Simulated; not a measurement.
# Several settings converged on SiO2 (P4_2/mnm, 6 atoms in the cell)

```xyz
6
Lattice="4.1925 0.0000 0.0000 0.0000 4.1925 0.0000 0.0000 0.0000 2.6780" Properties=species:S:1:pos:R:3 pbc="T T T"
Si     0.0000     0.0000     0.0000
Si     2.0963     2.0963     1.3390
O      1.2829     1.2829     0.0000
O      3.3792     0.8134     1.3390
O      0.8134     3.3792     1.3390
O      2.9096     2.9096     0.0000
```

Base method: PBE (plane waves, PAW).

Base settings: basis.ecutwfc = 30.9 Ry; kpoints.mp_grid.grid = 6 6 9; hamiltonian.xc = pbe; hamiltonian.pseudopotentials = {kind: paw} (the program's default PAW files); scf.occupations.method = fermi_dirac; scf.occupations.width = 0.0015 Ry.

Core times come from one kind of shared machine, to one figure; runs under 30 s give none.

**Zone-centre phonons against the cutoff**

In this ladder: scf.occupations.method = fixed; scf.occupations.width = default; phonons.method = dfpt; phonons.dielectric = true; phonons.rigid_motions = translations.

The mesh stays at the base's, so the ladder's end is converged at best in this setting alone.

Frequencies are those of the unrelaxed cell, without the LO-TO term of polar crystals.

Only quantities that move along the ladder and can be compared are tabulated.

ε∞ and Born charges come from denser meshes that the program picks itself.

| basis.ecutwfc | highest zone-centre frequency (cm⁻¹) | lowest optical frequency (cm⁻¹) | largest Born charge (mean of the diagonal) (e) | mean ε∞ | core time / last (rough) |
|---|---|---|---|---|---|
| 15.4 Ry | 834.5 | 169.0 | 3.897 | 3.441 | 0.5 |
| 18.4 Ry | 945.7 | 158.4 | 3.897 | 3.449 | 0.5 |
| 21.7 Ry | 954.9 | 229.2 | 3.912 | 3.459 | 0.4 |
| 26.1 Ry | 934.1 | 217.6 | 3.914 | 3.451 | 0.5 |
| 30.9 Ry | 934.7 | 213.6 | 3.914 | 3.450 | 0.7 |
| 46.3 Ry | 935.1 | 214.1 | 3.914 | 3.450 | 1 |

Coarsest basis.ecutwfc that holds the lowest optical frequency within 2 cm⁻¹ of the last step, with all finer ones: 30.9 Ry; the step before is off by 3.5 cm⁻¹.

Coarsest basis.ecutwfc that holds the highest zone-centre frequency within 2 cm⁻¹ of the last step, with all finer ones: 26.1 Ry; the step before is off by 20 cm⁻¹.

Coarsest basis.ecutwfc that holds the largest Born charge (mean of the diagonal) within 0.005 e of the last step, with all finer ones: 21.7 Ry, at about 0.4 of the last step's time; the step before is off by 0.017 e.

**The force threshold of a relaxation**

On SiO2 (Cmm2, 6 atoms in the cell): one atom moved by 0.15 angstrom.

In this ladder: relax = atoms.

The mesh stays at the base's, so the ladder's end is converged at best in this setting alone.

Only quantities that move along the ladder and can be compared are tabulated.

| relax.f_tol | largest force left (eV/Å) | relaxation steps |
|---|---|---|
| 0.2 eV/Å | 0.0465 | 4 |
| 0.1 eV/Å | 0.0474 | 4 |
| 0.05 eV/Å | 0.0480 | 4 |
| 0.03 eV/Å | 0.0122 | 5 |
| 0.02 eV/Å | 0.0142 | 5 |
| 0.005 eV/Å | 0.0001 | 7 |
| 0.001 eV/Å | 0.0002 | 7 |

Coarsest relax.f_tol that holds the largest force left within 0.02 eV/Å of the last step, with all finer ones: 0.03 eV/Å; the step before is off by 0.048 eV/Å.

On the base run: the starting cell has typed, rounded lattice constants, without a prior relaxation at this level. Its lattice was rescaled by up to half a per cent. In the base run, with a pressure of about 7 GPa the cell is away from its equilibrium volume at this level.

Keys are those of the program.
